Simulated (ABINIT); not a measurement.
ABINIT 10.0.3, DFT, PBE, plane waves, JTH v2.0 PBE PAW: CdCl2, atoms displaced (from the phase in space group 115, mp-1181940), 3 atoms. Basis and mesh were picked for this test and aren't claimed converged.

```json
{
  "cell": "4.08, 4.08, 5.35 Å; 90, 90, 90°",
  "distance_to_the_nearest_atom": "2.43 to 2.46 Å",
  "task": "scf",
  "ecut": "20 Ha",
  "pawecutdg": "40 Ha",
  "nband": "16",
  "k mesh (ngkpt)": "4×4×4",
  "shiftk": "0×0×0",
  "nstep": "100",
  "tolvrs": "1e-09",
  "occopt": "7",
  "tsmear": "0.002 Ha",
  "diemac": "12",
  "prtwf": "0",
  "prtden": "0",
  "iscf": "17 (default)",
  "npulayit": "7 (default)",
  "diemix": "0.7 (default)",
  "dielng": "1.07748 (default)",
  "kptopt": "1 (default)",
  "k-points after symmetry": "36",
  "bands": "16",
  "symmetry_operations": "1"
}
```

One run each.

All on 2 ranks. Base settings, kept where nothing else is said: paral_kgb = 1, np_spkpt = 2, npband = 1, npfft = 1, bandpp = 16, wfoptalg = 114, nbdbuf = 0 (default), nline = 4 (default), rmm_diis = 0 (default), istwfk = set by the k-point (default). The settings tried:
- nline = 1
- bandpp = 1, wfoptalg = 14
- nline = 8
- rmm_diis = -1
- wfoptalg = 111, nline = 6, istwfk = *1
- bandpp = 4
- the base settings
- bandpp = 8
- paral_kgb = 0, wfoptalg = 10 (default), rmm_diis = 1
- paral_kgb = 0, wfoptalg = 10 (default), nline = 2
- nline = 6
- wfoptalg = 111, nline = 3, istwfk = *1
- bandpp = 1
- nbdbuf = -10

**Question.** Predict which of these converge in the fewest SCF iterations.

**Answer.** Fewest SCF iterations, with those close behind: nline = 6 (10); the base settings (11); nbdbuf = -10 (11); nline = 8 (11); bandpp = 8 (12); bandpp = 4 (13). Most among those that reach the base run's result: paral_kgb = 0, wfoptalg = 10 (default), nline = 2 (87); nline = 1 (85). All converged.

```tsv
setting	SCF iterations	end
nline = 6	10	converged
the base settings	11	converged
nbdbuf = -10	11	converged
nline = 8	11	converged
bandpp = 8	12	converged
bandpp = 4	13	converged
bandpp = 1	20	converged
bandpp = 1, wfoptalg = 14	20	converged
rmm_diis = -1	36	converged
wfoptalg = 111, nline = 6, istwfk = *1	44	converged
wfoptalg = 111, nline = 3, istwfk = *1	50	converged
paral_kgb = 0, wfoptalg = 10 (default), rmm_diis = 1	50	converged
nline = 1	85	converged
paral_kgb = 0, wfoptalg = 10 (default), nline = 2	87	converged
```

An iteration's cost differs between solvers, so these counts don't give the time.
